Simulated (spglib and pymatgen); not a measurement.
Simulated powder pattern, Cu Kα, λ = 1.54184 Å (kinematic, ideal powder, no thermal factors, no anomalous dispersion; the 14 strongest lines at most, above 1 %, up to 2θ = 90°):

| 2θ (°) | I/Imax (%) |
|---|---|
| 25.59 | 22 |
| 29.63 | 16 |
| 32.36 | 12 |
| 36.50 | 23 |
| 38.80 | 57 |
| 42.40 | 100 |
| 45.11 | 11 |
| 54.33 | 11 |
| 58.82 | 9.7 |
| 63.10 | 12 |
| 65.70 | 13 |
| 77.56 | 17 |
| 79.00 | 11 |
| 82.79 | 14 |

Question: To which candidate does the pattern belong?
A) YbCu2, P6₃/mmc (No. 194), a = b = 5.1275 Å, c = 8.4462 Å, α = β = 90.00°, γ = 120.00°
B) YbCu5, P6/mmm (No. 191), a = b = 4.9684 Å, c = 4.0843 Å, α = β = 90.00°, γ = 120.00°
C) TiCu4, Pnma (No. 62), a = 4.4683 Å, b = 4.2994 Å, c = 12.8389 Å, α = β = γ = 90.00°
D) Yb6Cu23, Fm-3m (No. 225), a = b = c = 12.0597 Å, α = β = γ = 90.00°

Answer: D, Yb6Cu23, Fm-3m (No. 225), a = b = c = 12.0597 Å, α = β = γ = 90.00°

Other candidates: YbCu5, DFT-relaxed, Materials Project mp-1607; TiCu4, DFT-relaxed, Materials Project mp-1188441; YbCu2, DFT-relaxed, Materials Project mp-1103426.

Structure: Materials Project mp-1193632, relaxed with DFT. Worked out with spglib and pymatgen to 0.01 Å.
